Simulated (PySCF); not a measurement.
## C₂H₃NO, SMILES `NC=C=O` (charge 0, multiplicity 1)

The numbers are results of B3LYP-D3(BJ)/def2-TZVP in PySCF, not measurements.

| Item | Value |
|---|---|
| HOMO | -6.61 eV |
| dipole moment | 0.97 D |
| LUMO | -1.41 eV |
| HOMO–LUMO gap | 5.20 eV |
| total energy | -208.0371 Ha |
| cost | roughly 25 core-seconds |

```xyz
7

N     -1.1511     0.0016    -0.0445
C      0.1698     0.5621    -0.0277
C      1.2370    -0.2050     0.0603
O      2.1573    -0.9106     0.1389
H     -1.3915    -0.4909     0.8049
H     -1.3281    -0.5910    -0.8441
H      0.3066     1.6339    -0.0877
```
